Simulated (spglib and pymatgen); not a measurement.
Simulated powder pattern, Cu Kα, λ = 1.54184 Å (kinematic, ideal powder, no thermal factors, no anomalous dispersion; the 14 strongest lines at most, above 1 %, up to 2θ = 90°):

```
2θ (°)  I/Imax (%)
------  ----------
27.25          100
28.15           28
39.58           88
48.15           27
56.21           14
56.71           26
58.21          5.2
64.03           22
65.42           18
77.09           12
78.81           13
83.97           21
85.24          9.1
89.92          5.0
```

Problem. To which candidate does the pattern belong?
A. HfBe2, P6/mmm (No. 191), a = b = 3.7795 Å, c = 3.1700 Å, α = β = 90.00°, γ = 120.00°
B. Hf3Si2, P4/mbm (No. 127), a = b = 6.9898 Å, c = 3.6633 Å, α = β = γ = 90.00°
C. BeSe, F-43m (No. 216), a = b = c = 5.1679 Å, α = β = γ = 90.00°
D. HfGe2, Cmcm (No. 63), a = 3.7861 Å, b = 14.9757 Å, c = 3.7528 Å, α = β = γ = 90.00°

Solution. A, HfBe2, P6/mmm (No. 191), a = b = 3.7795 Å, c = 3.1700 Å, α = β = 90.00°, γ = 120.00°

Other candidates: HfGe2, DFT-relaxed, Materials Project mp-13683; Hf3Si2, DFT-relaxed, Materials Project mp-2105; BeSe, DFT-relaxed, Materials Project mp-1541.

Coordinates from mp-2553 of the Materials Project (computed, not measured). Worked out with spglib and pymatgen to 0.01 Å.
